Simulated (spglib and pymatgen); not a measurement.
NaEuCu2F8: a form to analyse

A powder of NaEuCu2F8 is tetragonal.

Simulated powder pattern, Cu Kα, λ = 1.54184 Å (kinematic, ideal powder, no thermal factors, no anomalous dispersion; the 18 strongest lines at most, above 1 %, up to 2θ = 90°):

```csv
2θ (°),I/Imax (%)
18.20,50
28.64,100
30.60,13
32.38,18
37.39,22
45.15,13
46.45,18
48.24,38
55.48,30
58.22,6.0
58.63,13
59.30,8.8
61.08,4.2
75.19,5.8
77.14,6.2
77.90,10
78.49,6.4
87.48,6.9
```

Task: Index the lines and give the lattice centring and cell parameters.

Result: Centring I, a = b = 5.5298 Å, c = 10.3213 Å, α = β = γ = 90.00°. Lines: 18.20° (101), 28.64° (112), 30.60° (103), 32.38° (200), 37.39° (211), 45.15° (213), 46.45° (220), 48.24° (204), 55.48° (312), 58.22° (215), 58.63° (116), 59.30° (224), 61.08° (321), 75.19° (332), 77.14° (420), 77.90° (316), 78.49° (404), 87.48° (424). The structure behind the pattern has space group I422 (No. 97); the lines alone need not fix it.

Structure: Materials Project mp-1210237, relaxed with DFT. By spglib and pymatgen, symprec 0.01 Å.
